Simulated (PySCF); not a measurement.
Gas-phase reaction: HBNH + BH3 ⇌ 2 BH + NH3

Energies from PySCF, thermal terms from the rigid-rotor harmonic-oscillator model, ideal gas at 1 bar. † marks an energy on the PBE0/def2-TZVP geometry and frequencies; other levels use their own. MP2 and CCSD(T) freeze the core. 6-31G* has spherical d functions here. All species are closed-shell singlets. B3LYP is the form with VWN-RPA correlation. HBNH: computed as isolated molecules; such fragments, hydroxides, amides, oligomers or adducts are transient or little studied in the gas. MP2 isn't extrapolated to the basis-set limit. CCSD(T) isn't extrapolated to the basis-set limit.

```json
[
 {"level": "B3LYP/6-31G*", "ΔH°(298 K), kJ": "(withheld)"},
 {"level": "B3LYP/def2-TZVP†", "ΔH°(298 K), kJ": "(withheld)"},
 {"level": "BLYP/def2-TZVP†", "ΔH°(298 K), kJ": "728"},
 {"level": "CCSD(T)/def2-SVP†", "ΔH°(298 K), kJ": "(withheld)"},
 {"level": "HF/def2-TZVP†", "ΔH°(298 K), kJ": "647"},
 {"level": "MP2/def2-SVP†", "ΔH°(298 K), kJ": "767"},
 {"level": "PBE0/def2-QZVP†", "ΔH°(298 K), kJ": "735"},
 {"level": "r2SCAN/def2-TZVP†", "ΔH°(298 K), kJ": "(withheld)"},
 {"level": "ωB97M-V/def2-TZVP†", "ΔH°(298 K), kJ": "713"},
 {"level": "ωB97X-V/def2-TZVP†", "ΔH°(298 K), kJ": "720"}
]
```

Question: Fill in the missing entries.

Answer: 
- B3LYP/6-31G*, ΔH°(298 K), kJ: 753
- B3LYP/def2-TZVP†, ΔH°(298 K), kJ: 730
- CCSD(T)/def2-SVP†, ΔH°(298 K), kJ: 698
- r2SCAN/def2-TZVP†, ΔH°(298 K), kJ: 764
